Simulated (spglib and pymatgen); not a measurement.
Ta2(PdRu)3 in Pmmm

Space group Pmmm (No. 47); a = 3.926 Å, b = 4.034 Å, c = 7.663 Å, α = 90.00°, β = 90.00°, γ = 90.00°

| atom | site | symmetry | x | y | z |
|---|---|---|---|---|---|
| Ta | 2q | mm2 | 0.0000 | 0.0000 | 0.2440 |
| Ru | 1e | mmm | 0.0000 | 0.5000 | 0.0000 |
| Ru | 1d | mmm | 0.5000 | 0.0000 | 0.5000 |
| Ru | 1b | mmm | 0.5000 | 0.0000 | 0.0000 |
| Pd | 2t | mm2 | 0.5000 | 0.5000 | 0.2495 |
| Pd | 1g | mmm | 0.0000 | 0.5000 | 0.5000 |

Q: Generate every atomic position in the conventional cell.

A: 8 atoms, in fractional coordinates:

```
atom       x       y       z
----  ------  ------  ------
Ta    0.0000  0.0000  0.2440
Ta    0.0000  0.0000  0.7560
Ru    0.0000  0.5000  0.0000
Ru    0.5000  0.0000  0.5000
Ru    0.5000  0.0000  0.0000
Pd    0.5000  0.5000  0.2495
Pd    0.5000  0.5000  0.7505
Pd    0.0000  0.5000  0.5000
```

Coordinates from mp-1217768 of the Materials Project (computed, not measured). (spglib and pymatgen; tolerance 0.01 Å.)
